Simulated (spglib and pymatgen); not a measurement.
# EuI2 in Pnma

Space group Pnma (No. 62); a = 12.3714 Å, b = 4.8859 Å, c = 8.4245 Å, α = β = γ = 90.00°

| atom | site | symmetry | x | y | z |
|---|---|---|---|---|---|
| Eu | 4c | .m. | 0.1716 | 0.2500 | 0.1293 |
| I | 4c | .m. | 0.3927 | 0.2500 | 0.3741 |
| I | 4c | .m. | 0.1222 | 0.7500 | 0.3803 |

Decompose the zone-centre vibrations into irreducible representations and say which are IR or Raman active.

Point group mmm, 12 atoms in the primitive cell, 36 modes. Γ = 6Ag + 3B1g + 6B2g + 3B3g + 3Au + 6B1u + 3B2u + 6B3u. Acoustic: B1u + B2u + B3u. IR active: 5B1u + 2B2u + 5B3u. Raman active: 6Ag + 3B1g + 6B2g + 3B3g. Silent: 3Au. (Labels as in phonopy's character tables, standard setting.)

Structure: Materials Project mp-1102093, relaxed with DFT. Worked out with spglib and pymatgen to 0.01 Å.
